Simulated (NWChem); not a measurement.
System: C3H4N2; SMILES C/C=N/C#N

```xyz
9

C     -0.1246    -2.2506     0.0000
C      0.3414    -0.8455     0.0000
N     -0.4804     0.1343     0.0000
C     -0.0497     1.3949     0.0000
N      0.2215     2.5266     0.0000
H      0.2729    -2.7792    -0.8824
H      0.2729    -2.7792     0.8824
H     -1.2209    -2.2979     0.0000
H      1.4336    -0.6732     0.0000
```
Atoms are numbered in this order, from 1.

Results from NWChem. Pople sets run with spherical d functions. Geometry: optimised at PBE0/def2-SVP. B3LYP is NWChem's, with the RPA form of VWN correlation. Atomic charges in e: unrestrained fits to the electrostatic potential beside Mulliken populations; buried atoms are poorly determined by the fit.

For level B3LYP/def2-SVP:

```
Item         Result
-----------  ------
Mulliken C1    0.07
Mulliken C2   -0.03
Mulliken N3   -0.09
Mulliken C4   -0.21
Mulliken N5    0.08
```

Problem. Estimate the same quantities for level Hartree-Fock/6-31G*.

Solution. The Mulliken C1 is -0.57 and the Mulliken C2 is 0.16. The Mulliken N3 is -0.51 and the Mulliken C4 is 0.47. The Mulliken N5 is -0.40.
